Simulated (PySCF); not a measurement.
Gas-phase reaction: SiHF + HF = SiH2F2

Energies from PySCF (xtb for GFN2), thermal terms from the rigid-rotor harmonic-oscillator model, ideal gas at 1 bar. † marks an energy on the PBE0/def2-TZVP geometry and frequencies; other levels use their own. MP2 and CCSD(T) freeze the core. 6-31G* has spherical d functions here. All species are closed-shell singlets. B3LYP is the form with VWN-RPA correlation. SiHF: computed as isolated molecules; such fragments, hydroxides, amides, oligomers or adducts are transient or little studied in the gas. MP2 isn't extrapolated to the basis-set limit; its ΔH°(298 K) is -348.1 kJ in def2-SVP and -360.5 kJ in def2-TZVPP. CCSD(T) isn't extrapolated to the basis-set limit; its ΔH°(298 K) is -327.0 kJ in def2-SVP and -342.8 kJ in def2-TZVPP. The harmonic model lacks anharmonicity and excited electronic states, which grow with temperature; levels with a mode under 35 cm⁻¹ are left out.

| level | ΔE electronic, kJ | ΔH°(298 K), kJ | ΔS°(298 K), J/K | ΔG°(800 K), kJ |
|---|---|---|---|---|
| B3LYP/6-31G* | -380 | -372 | -151 | -250 |
| B3LYP/def2-TZVP† | -349 | -342 | -150 | -221 |
| CCSD(T)/def2-TZVPP† | -349 | -343 | -150 | -221 |
| GFN2-xTB | -404 | -398 | -145 | -282 |
| M06-2X/def2-TZVP† | -364 | -357 | -150 | -236 |
| MP2/def2-SVP† | -355 | -348 | -150 | -227 |
| MP2/def2-TZVPP† | -367 | -361 | -150 | -239 |
| PBE/def2-SVP | -345 | -339 | -150 | -218 |
| PBE/def2-TZVP† | -341 | -334 | -150 | -213 |
| PBE0/def2-TZVP | -357 | -350 | -150 | -229 |
| ωB97M-V/def2-TZVP† | -352 | -346 | -150 | -224 |
ΔH° is lowest at GFN2-xTB and highest at PBE/def2-TZVP†. No reference value is set beside these.
